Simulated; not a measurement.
Several starts with the same atoms were relaxed. Bi(CH3)3. Multiplicity 1 throughout.

Calculation: B3LYP (VWN5)-D3(BJ)/def2-TZVP with def2 ECPs, restricted.

```json
[
 {"": "A", "start": "T-shaped", "first stationary point": "minimum", "final structure": "same bonds, pyramidal, angles summing to 279°", "point group": "C3v", "ΔE (kcal/mol)": "0.0"},
 {"": "B", "start": "trigonal planar", "first stationary point": "first-order saddle (Cs; pyramidal, angles summing to 279°; against the end: another conformation, C–Bi–C–H torsions 13/47° against 46/47°)", "final structure": "same bonds, pyramidal, angles summing to 279°", "point group": "C3v", "ΔE (kcal/mol)": "0.0"},
 {"": "C", "start": "pyramidal, angles summing to 284°", "first stationary point": "first-order saddle (Cs; pyramidal, angles summing to 279°; against the end: another conformation, C–Bi–C–H torsions 13/46/47° against 46/47°)", "final structure": "same bonds, pyramidal, angles summing to 279°", "point group": "C3v", "ΔE (kcal/mol)": "0.0"}
]
```

A symmetric start tends to keep its symmetry and may stop on a saddle point; such points were followed down their imaginary modes. ΔE is the electronic energy of the final structure above the lowest one found. Bonds are judged by distance (1.2 times the sum of covalent radii, 1.32 for bridging hydrogen, 1.5 where pieces are held stiffly; atoms across a flat four-ring of two O, N, S or halogen bridges, and doubly bridged s-block atoms, are not joined). A few starts can't show that the lowest structure is among them.
Spin–orbit coupling is left out, which matters for heavy atoms.
